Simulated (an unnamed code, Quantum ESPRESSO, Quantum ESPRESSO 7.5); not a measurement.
## 1T-HgClI, 1 layer: response to a perpendicular field

Wanted: polarisability and gap of 1T-HgClI, 1 layer against a perpendicular field.

Main program and level: Quantum ESPRESSO 7.5; plane-wave DFT, PBE, PseudoDojo norm-conserving pseudopotentials (geometry and cross-check by the unnamed code with PAW datasets; geometry under PBE).

### Step 1. Starting point

The cell holds 3 atoms: 1 I, 1 Hg and 1 Cl. Its edges and angles: a = 3.451 Å, b = 3.451 Å, c = 19.906 Å, α = 90.0°, β = 90.0°, γ = 120.0°. It derives from HgClI. Vacuum lies along c.

This sheet is a model structure: its symmetry is held, and its stability is not tested here.

### Step 2. Geometry from the unnamed code

A relaxation in the unnamed code fixes the structure of this slab for the runs on it.

File input.yaml:

```yaml
crystal:
  lattice:
    - [3.450814, 0.0, 0.0]
    - [-1.725407, 2.9884925877, 0.0]
    - [0.0, 0.0, 19.9056101198]
  atoms:
    - { symbol: I, position: [0.6666666667, 0.3333333333, 0.4270152961] }
    - { symbol: Hg, position: [0.0, 0.0, 0.5158586209] }
    - { symbol: Cl, position: [0.3333333333, 0.6666666667, 0.5729847039] }
kpoints:
  mp_grid: { grid: [12, 12, 1] }
hamiltonian:
  xc: pbe
scf:
  occupations: { method: fermi_dirac, width: 0.05 }
  convergence: { dr2_threshold: 1.0e-08 }
efield:
  axis: 3
  dipole_correction: true
  ramp_position: 0.97
  ramp_width: 0.04
relax:
  f_tol: 0.01
  cell: { fix: [c, alpha, beta] }
output:
  write_potential: true
  write_density: true
  volumetric_format: npy
```

Started as:

```bash
dft run input.yaml --threads 4 --pin off --max-ram 16384MiB --backend cpu --events-out ev --progress --plain --runs-dir out
```

Numbers of over 12 decimals in the logs are rounded to 6 here.

The program printed:

```text
Warning: relax.cell: scf.convergence.dr2_threshold = 1e-8 eV is looser than the 3e-10 eV advised for a relaxation that steers and ends on the stress (1e-10 eV for each atom of the cell: 3). What an SCF threshold leaves in a stress goes as its square root, and in the free energy as the threshold itself, and one threshold admits the most on a small cell: [figures from the program's tests cut] Set scf.convergence.dr2_threshold to 3e-10 eV or tighter. The threshold is an SCF's pass mark: one that does not reach it within its budget of iterations ends unconverged, or closes short of it on a stop that the run arms, and scf.convergence.dr2_threshold's page says what that costs each kind of run
Engine: dft, aarch64-unknown-linux-gnu
Pseudopotentials: kind: paw
Pseudopotential: I, paw, valence charge 17, recommended cutoff 420 eV (normal), I.paw
Pseudopotential: Hg, paw, valence charge 20, recommended cutoff 420 eV (normal), Hg.paw
Pseudopotential: Cl, paw, valence charge 7, recommended cutoff 420 eV (normal), Cl.paw
Functional definition: PBE
  parameter kappa = 0.804
  parameter beta = 0.066725
  exchange = pbe_x(kappa = kappa, mu = beta*pi^2/3)
  correlation = pbe_c(beta = beta)
Crystal: 3 atoms, lattice volume = 205.281 Å³
Basis set: ecut = 420 eV, 4003 PW (Γ), exchange–correlation on 48×48×270 points (8 copies of the dense FFT grid, shifted against one another)
Bands: 27, of which v1, the nominal top of the filled ones, is band 22 counted from 1 (21 counted from 0)
Symmetry: 6 space group operations
Space group: P3m1 (ITA 156), of the structure as read, at distance tolerance 5.9e-5 Å
k-points: 19 of 144 (time reversal used)
Non-local potential: I, projectors of the file, l = 0: 2, l = 1: 2, l = 2: 2, l = 3: 2
Non-local potential: Hg, projectors of the file, l = 0: 3, l = 1: 2, l = 2: 2, l = 3: 1
Non-local potential: Cl, projectors of the file, l = 0: 2, l = 1: 2, l = 2: 2
PAW form: soft (Blöchl's): semilocal exchange-correlation on the pseudo side does not see the compensation charge
PAW one-centre angular grid: I, 590 points (default); XC on 64 Gauss nodes
PAW one-centre angular grid: Hg, 590 points (default); XC on 64 Gauss nodes
PAW one-centre angular grid: Cl, 110 points (default); XC on 64 Gauss nodes
Initial density: superposition of atomic densities (neutral atoms: chi_scale 0, normalization atom), corrected by the library's trained network
Initial wavefunctions: pseudopotential atomic-orbital guess
Functional: x = pbe(κ = 0.804, μ = 0.219515), c = pbe(β = 0.066725)
SCF iter   1: F=—  HF=-22402.729587 eV  |F-HF|=—  |Δ(HF+E_count)|=         —  Δρ=2.89e-3  dr2=6.40e-2  ethr=1.77e-3  p=0.005 e·Å  D=4.07e-3 V/Å  ΔV_dip=-0.08 eV  dr2_dipole=1.17e-2  V_vac-E_F(+/−)=3.46/3.54 eV  ⟨swp⟩=12.8  Hψ=3377  notcnv=0
efield: sawtooth ramp at fractional position 0.9700 (set: `efield.ramp_position`, or a place that a band, a saddle search or an elastic batch's reference lends), width 0.0400; the density the first Hamiltonian is built on has a dipole p = 0.005 e·Å; the dipole correction subtracts the counter field D = 4.07e-3 V/Å, which shifts the + side's vacuum level by -0.08 eV against the − side's; the planar-averaged density in the ramp window peaks in size at 1.8e-5 e/Å³
preconditioner: auto → Resta (q_TF=auto, 2.111 Å⁻¹)  ε∞=2.1  [insulator: Δε(μ)=0.810 eV  Ē_g=12.567 eV  σ=0.050 eV  W_gap=1.00  n_scr=18 (ndim 8)  ℏωp=13.2 eV  f_vac=0.679  D(μ)=0.00/eV (n_scr^D=0)  ε∞_Penn≈2.1  vacuum switching on, ρ_ref=1.1e-2 e/Å³]
SCF iter   2: F=—  HF=-22402.727036 eV  |F-HF|=—  |Δ(HF+E_count)|=   2.55e-3  Δρ=1.86e-3  dr2=4.50e-2  ethr=1.45e-4  p=0.047 e·Å  D=4.12e-2 V/Å  ΔV_dip=-0.82 eV  dr2_dipole=1.05e-2  V_vac-E_F(+/−)=3.01/3.83 eV  ⟨swp⟩=4.0  Hψ=1197  notcnv=0  defer=8
SCF iter   3: F=—  HF=-22402.719825 eV  |F-HF|=—  |Δ(HF+E_count)|=   7.21e-3  Δρ=8.61e-4  dr2=1.69e-3  ethr=1.02e-4  p=0.026 e·Å  D=2.28e-2 V/Å  ΔV_dip=-0.45 eV  dr2_dipole=3.24e-5  V_vac-E_F(+/−)=3.20/3.65 eV  ⟨swp⟩=2.9  Hψ=678  notcnv=0  defer=8
SCF iter   4: F=—  HF=-22402.719917 eV  |F-HF|=—  |Δ(HF+E_count)|=   9.16e-5  Δρ=2.64e-4  dr2=1.79e-4  ethr=3.84e-6  p=0.029 e·Å  D=2.57e-2 V/Å  ΔV_dip=-0.51 eV  dr2_dipole=1.09e-5  V_vac-E_F(+/−)=3.11/3.63 eV  ⟨swp⟩=3.1  Hψ=981  notcnv=0  defer=8
SCF iter   5: F=—  HF=-22402.719952 eV  |F-HF|=—  |Δ(HF+E_count)|=   3.55e-5  Δρ=8.57e-5  dr2=1.29e-5  ethr=4.08e-7  p=0.030 e·Å  D=2.67e-2 V/Å  ΔV_dip=-0.53 eV  dr2_dipole=3.50e-7  V_vac-E_F(+/−)=3.10/3.63 eV  ⟨swp⟩=2.8  Hψ=909  notcnv=0  defer=8
SCF iter   6: F=—  HF=-22402.719953 eV  |F-HF|=—  |Δ(HF+E_count)|=   9.04e-7  Δρ=2.50e-5  dr2=3.00e-6  ethr=2.93e-8  p=0.031 e·Å  D=2.71e-2 V/Å  ΔV_dip=-0.54 eV  dr2_dipole=5.02e-7  V_vac-E_F(+/−)=3.09/3.63 eV  ⟨swp⟩=2.9  Hψ=1100  notcnv=0  defer=8
SCF iter   7: F=—  HF=-22402.719922 eV  |F-HF|=—  |Δ(HF+E_count)|=   3.14e-5  Δρ=7.87e-6  dr2=1.25e-7  ethr=6.82e-9  p=0.031 e·Å  D=2.70e-2 V/Å  ΔV_dip=-0.54 eV  dr2_dipole=1.32e-9  V_vac-E_F(+/−)=3.09/3.63 eV  ⟨swp⟩=2.1  Hψ=728  notcnv=0  defer=8
SCF iter   8: F=-22402.719922 eV  HF=-22402.719922 eV  |F-HF|=5.99e-9  |Δ(HF+E_count)|=   1.50e-7  Δρ=1.78e-6  dr2=7.53e-9  ethr=2.27e-11  p=0.031 e·Å  D=2.70e-2 V/Å  ΔV_dip=-0.54 eV  dr2_dipole=5.99e-10  V_vac-E_F(+/−)=3.09/3.63 eV  ⟨swp⟩=8.7  Hψ=3872  notcnv=0
SCF 1 converged in 8 iterations: F = -22402.719922 eV  dr2 = 7.53e-9
  greatest PAW one-centre occupation: 1.000 electrons in one spin orbital (limit 2), on the Hg atom at site 1 (counted from 0), in its partial waves of l = 0
relax step   1: F+E_penalty+E_count = -22402.71992192 eV  Δ(F+E_penalty+E_count) = +0.000e0 eV  max|allowed force component| = 6.645e0 eV/Å  Δτ_max = 0.0000 Å  P = +16.201 GPa  Ω = 205.281 Å³  fix = [c, alpha, beta]  reactions: c +12.739 GPa  (8 SCF iters, accepted)
Crystal: 3 atoms, lattice volume = 215.331 Å³
Basis set: ecut = 420 eV, 4165 PW (Γ), exchange–correlation on 48×48×270 points (8 copies of the dense FFT grid, shifted against one another)
Initial density: handed on by an earlier stage of this run
Initial wavefunctions: those handed on with the density
iter 1 solved again at ethr=9.05e-5 eV; its pass at ethr=3.10e-3 eV (dr2=3.98e-2 eV) is discarded
SCF iter   1: F=—  HF=-22405.059608 eV  |F-HF|=—  |Δ(HF+E_count)|=         —  Δρ=4.75e-3  dr2=4.04e-2  ethr=9.05e-5  p=0.032 e·Å  D=2.70e-2 V/Å  ΔV_dip=-0.54 eV  dr2_dipole=1.58e-3  V_vac-E_F(+/−)=3.59/4.13 eV  ⟨swp⟩=1.8  Hψ=3525  notcnv=0
[...]
relax step  11: F+E_penalty+E_count = -22406.97990826 eV  Δ(F+E_penalty+E_count) = -7.592e-3 eV  max|allowed force component| = 2.816e-3 eV/Å  Δτ_max = 0.0342 Å  P = +0.016 GPa  Ω = 305.122 Å³  energy of the carried Pulay correction = -9.771e-4 eV  fix = [c, alpha, beta]  reactions: c +0.004 GPa  (7 SCF iters, accepted)
iter 1 solved again at ethr=5.55e-6 eV; its pass at ethr=3.10e-3 eV (dr2=2.44e-3 eV) is discarded
SCF iter   1: F=—  HF=-22406.964407 eV  |F-HF|=—  |Δ(HF+E_count)|=         —  Δρ=3.87e-4  dr2=1.47e-5  ethr=5.55e-6  p=-0.070 e·Å  D=-4.12e-2 V/Å  ΔV_dip=0.82 eV  dr2_dipole=2.86e-7  V_vac-E_F(+/−)=6.06/5.24 eV  ⟨swp⟩=2.9  Hψ=4198  notcnv=0
efield: sawtooth ramp at fractional position 0.9700 (set: `efield.ramp_position`, or a place that a band, a saddle search or an elastic batch's reference lends), width 0.0400; the density the first Hamiltonian is built on has a dipole p = -0.070 e·Å; the dipole correction subtracts the counter field D = -4.12e-2 V/Å, which shifts the + side's vacuum level by +0.82 eV against the − side's; the planar-averaged density in the ramp window peaks in size at 7.2e-6 e/Å³
eigensolver tolerance schedule: the retry pair's looser diagonalisation over-reported the residual by 165.02 of it (diagonalisation noise at 0.42 of the residual, at the tolerance the schedule requests for it); recorded, not acted on — ethr = c·dr2/N_el stays at c = 1.0e-1
preconditioner: auto → Resta (q_TF=auto, 1.976 Å⁻¹)  ε∞=2.0  [insulator: Δε(μ)=1.584 eV  Ē_g=10.669 eV  σ=0.050 eV  W_gap=1.00  n_scr=54 (ndim 8)  ℏωp=10.8 eV  f_vac=0.681  D(μ)=0.00/eV (n_scr^D=0)  ε∞_Penn≈2.0  vacuum switching on, ρ_ref=8.3e-3 e/Å³]
SCF iter   2: F=—  HF=-22406.975329 eV  |F-HF|=—  |Δ(HF+E_count)|=   1.09e-2  Δρ=1.94e-4  dr2=3.35e-6  ethr=3.34e-8  p=-0.069 e·Å  D=-4.10e-2 V/Å  ΔV_dip=0.82 eV  dr2_dipole=7.81e-8  V_vac-E_F(+/−)=6.06/5.25 eV  ⟨swp⟩=3.6  Hψ=1226  notcnv=0
SCF iter   3: F=—  HF=-22406.979923 eV  |F-HF|=—  |Δ(HF+E_count)|=   4.59e-3  Δρ=5.83e-5  dr2=1.42e-6  ethr=7.61e-9  p=-0.069 e·Å  D=-4.12e-2 V/Å  ΔV_dip=0.82 eV  dr2_dipole=8.39e-8  V_vac-E_F(+/−)=6.06/5.24 eV  ⟨swp⟩=3.1  Hψ=939  notcnv=0
SCF iter   4: F=—  HF=-22406.980588 eV  |F-HF|=—  |Δ(HF+E_count)|=   6.64e-4  Δρ=1.69e-5  dr2=9.60e-7  ethr=3.24e-9  p=-0.069 e·Å  D=-4.11e-2 V/Å  ΔV_dip=0.82 eV  dr2_dipole=2.96e-7  V_vac-E_F(+/−)=6.06/5.24 eV  ⟨swp⟩=2.1  Hψ=797  notcnv=0
SCF iter   5: F=—  HF=-22406.980658 eV  |F-HF|=—  |Δ(HF+E_count)|=   7.02e-5  Δρ=5.05e-6  dr2=4.78e-8  ethr=2.18e-9  p=-0.070 e·Å  D=-4.12e-2 V/Å  ΔV_dip=0.82 eV  dr2_dipole=1.22e-9  V_vac-E_F(+/−)=6.06/5.24 eV  ⟨swp⟩=2.0  Hψ=604  notcnv=0
iter 6 met the thresholds in force, and the SCF goes on: an eigenvalue changes by 19.37 meV, over its tolerance of 3.16 meV (output.eigenvalues, Limitations)
SCF iter   6: F=-22406.980669 eV  HF=-22406.980668 eV  |F-HF|=1.05e-6  |Δ(HF+E_count)|=   1.02e-5  Δρ=1.23e-6  dr2=3.73e-9  ethr=2.27e-11  p=-0.070 e·Å  D=-4.12e-2 V/Å  ΔV_dip=0.82 eV  dr2_dipole=1.43e-11  V_vac-E_F(+/−)=6.06/5.24 eV  ⟨swp⟩=11.1  Hψ=3785  notcnv=0
SCF iter   7: F=-22406.980669 eV  HF=-22406.980669 eV  |F-HF|=2.24e-8  |Δ(HF+E_count)|=   1.03e-6  Δρ=3.17e-7  dr2=3.55e-10  ethr=8.49e-12  p=-0.070 e·Å  D=-4.12e-2 V/Å  ΔV_dip=0.82 eV  dr2_dipole=9.37e-12  V_vac-E_F(+/−)=6.06/5.24 eV  ⟨swp⟩=8.7  Hψ=3372  notcnv=0
SCF 12 converged in 7 iterations: F = -22406.980669 eV  dr2 = 3.55e-10
relax step  12: F+E_penalty+E_count = -22406.98066891 eV  Δ(F+E_penalty+E_count) = -7.606e-4 eV  max|allowed force component| = 2.797e-3 eV/Å  Δτ_max = 0.0000 Å  P = +0.013 GPa  Ω = 305.122 Å³  fix = [c, alpha, beta]  reactions: c +0.002 GPa  stress off target by 1.87e-2 GPa on what of the cell is left free  SCF on the basis re-selected at this cell (its energy is not comparable with the rows above)  (7 SCF iters)
basis re-selected at this cell: Δ(F+E_penalty+E_count) = -7.606e-4 eV, ΔP = -0.003 GPa vs the last step (what re-selecting the basis moved, of the pressure what is left beyond the Pulay correction that the steps carried, after the strain that the cell walked since its last selection, with what the two solves' SCF thresholds leave and, on support functions, any second-order correction that the steps lacked; it is no m [...]
WARN: The output density's exchange-correlation potential varies sharply where the density is thin. Do not read a vacuum level from v_tot or v_xc, or from such a field of the output density. On a cell that repeats whose density bears no net charge and no dipole along the vacuum's axis use v_es (v_loc + v_h of the components); under efield.dipole_correction with no amplitude use v_es + v_field, which holds any externa [...]
SCF converged after 7 iterations
an eigenvalue changed by more than its tolerance at an iteration that met the thresholds in force, so the SCF went on 1 time: the last check found none over its tolerance
Free energy (F): -22406.980669 eV
Harris-Foulkes:  -22406.980669 eV  (|F-HF|=2.24e-8)
Internal energy: -22406.980669 eV  (E = F + TS)
E sigma→0 (E₀):  -22406.980669 eV
Entropy (-TS):   -0.000000 eV (-0.000 meV/atom)
Fermi energy:    -1.846398 eV
Dipole field:    D = -0.041236 V/Å  (p = -0.069532 e·Å, saw-weighted, corrected)
Work function:   Φ+ = 6.0638 eV   Φ− = 5.2430 eV
Levels:          The Fermi level and band energies are counted from a zero that moves with the ramp; work functions are not
--- Per-component energies (eV) ---
  E_band       = -1287.457114
  E_kinetic    = 949.913962
  E_local      = -28479.019109  (includes V_loc(G=0)·N_el)
  E_nonlocal   = 12.168348
  E_hartree    = 13795.949700
  E_xc         = -453.016404
  E_vxc        = -509.396903  (∫ρ·V_xc dr)
  E_paw        = -15419.498885  (= ΣΔE_a)
  E_vpaw       = -852.970918  (= ΣTr[D̂ρ^β])
  E_aug_tail   = 0.001034  (compensation charges beyond the density's cutoff)
  E_efield     = 0.001434  (sawtooth field / dipole correction)
  E_vefield    = -0.052076  (∫n·V_field dr)
  E_ewald      = 7186.519252
  E_smearing   = -0.000000  (= −TS)
  E_closure    = -0.000000  (closes the sum)
  Σ components = -22406.980669   (vs F -22406.980669, Δ=0.00e0)
--- Forces (eV/Å), atoms counted from 1 ---
  atom   1  I      0.00000000     0.00000000    -0.00224449
  atom   2  Hg    -0.00000000     0.00000000     0.00280253
  atom   3  Cl    -0.00000000    -0.00000000    -0.00054102
  max |Σ_I F_I| component: 1.70e-5 eV/Å
--- Stress (GPa, compression-positive) ---
        0.018659       0.000000       0.000000
        0.000000       0.018659      -0.000000
        0.000000      -0.000000       0.001648
  P = ⅓ Tr σ = 0.0130 GPa (0.130 kbar)
--- Band table (eV; the first three rows and the last of 19) ---
  k-point 0: bands = [... 18 lower, -4.1388, -3.9921, -2.6641, -2.6641, -1.0764, 2.0190, 3.0545, 3.8428, ... 1 higher]
  k-point 1: bands = [... 18 lower, -4.1718, -3.9640, -2.9119, -2.7015, -0.9246, 2.2634, 3.0586, 3.8104, ... 1 higher]
  k-point 2: bands = [... 18 lower, -4.2693, -3.9086, -3.4112, -2.7909, -0.6673, 2.6006, 3.1237, 3.8576, ... 1 higher]
  k-point 18: bands = [... 18 lower, -5.0696, -4.9253, -3.6895, -3.2292, -0.5275, 3.5349, 4.2099, 4.7772, ... 1 higher]
--- Relaxed structure (10 steps of the walk, 10 accepted, 2 SCFs on fresh bases) ---
  F+E_penalty+E_count = -22406.98066891 eV   max|allowed force component| = 2.797e-3 eV/Å   (the final SCF, on the basis selected at the relaxed cell)
  cell:  # Å, volume = 305.1215 Å³
    - [4.207105, 0, 0]
    - [-2.103553, 3.643460, 0]
    - [0, 0, 19.9056101198]
  atoms:
    - { symbol: I, position: [0.666667, 0.333333, 0.422544] }
    - { symbol: Hg, position: [0, 0, 0.512047] }
    - { symbol: Cl, position: [0.333333, 0.666667, 0.581268] }
```

The job ended after 36 s (4 threads of Arm Neoverse V1, shared host; peak memory 0.66 GiB).

Step by step:

| step | energy less that of the first step (eV) | largest force component (eV/Å) | pressure (GPa) | volume (Å³) |
| --- | --- | --- | --- | --- |
| 1 | 0.0000 | 6.6449 | 16.20 | 205.28 |
| 2 | -2.3304 | 3.4864 | 8.41 | 215.33 |
| 3 | -3.5088 | 1.4480 | 3.90 | 236.28 |
| 4 | -3.9928 | 0.5118 | 1.61 | 258.46 |
| 5 | -4.1514 | 0.1638 | 0.26 | 281.35 |
| 6 | -4.1571 | 0.0791 | -0.03 | 285.78 |
| 7 | -4.1576 | 0.0437 | -0.04 | 285.59 |
| 8 | -4.1577 | 0.0015 | -0.03 | 285.38 |
| 9* | -4.2238 | 0.0002 | 0.41 | 285.38 |
| 10 | -4.2524 | 0.0087 | 0.17 | 296.08 |
| 11 | -4.2600 | 0.0028 | 0.02 | 305.12 |
| 12* | -4.2607 | 0.0028 | 0.01 | 305.12 |

Relaxation steps marked * repeat the geometry before them on a plane-wave basis chosen anew for their cell, so energy and pressure can jump there.

| cell as run | before | after | change |
| --- | --- | --- | --- |
| a (Å) | 3.451 | 4.207 | +21.9 % |
| b (Å) | 3.451 | 4.207 | +21.9 % |

The atoms that moved most (Å, along periodic axes as changes of fractional coordinates times the final cell, across vacuum about the mean position):

| atom | dx | dy | dz | length |
| --- | --- | --- | --- | --- |
| Cl3 | 0.000 | 0.000 | 0.165 | 0.165 |
| I1 | 0.000 | 0.000 | -0.089 | 0.089 |
| Hg2 | 0.000 | 0.000 | -0.076 | 0.076 |

Final coordinates:

```
I Hg Cl
1.0
     4.20711    0.00000    0.00000
    -2.10355    3.64346    0.00000
     0.00000    0.00000   19.90561
I Hg Cl
1 1 1
Direct
  0.66667 0.33333 0.42254
  0.00000 0.00000 0.51205
  0.33333 0.66667 0.58127
```

This step gave:

* free energy: -22406.9807 eV
* Fermi energy: -1.846 eV
* gap by band count: 1.588 eV
* symmetry operations: 6
* dipole along the normal: -0.06953 e·Å
* vacuum level at the upper face over a Fermi level inside the gap: 6.064 eV
* vacuum level at the lower face over a Fermi level inside the gap: 5.243 eV

(Part 1 of 5 ends here.)

[Logs are printed without paths, hosts, clocks, repeated set-up lines and the standing remarks that a program may print on its own settings, such as how far it seeks lower states.]

[Hosts, paths, dates, database ids (printed as entryN), source tags and the programs' standing remarks are cut or masked in the printed files.]

[Maps of the electrostatic potential energy from the unnamed code leave out the sawtooth potential of an applied field or a dipole correction, so their vacuum need not be flat; planar profiles and work functions include it.]
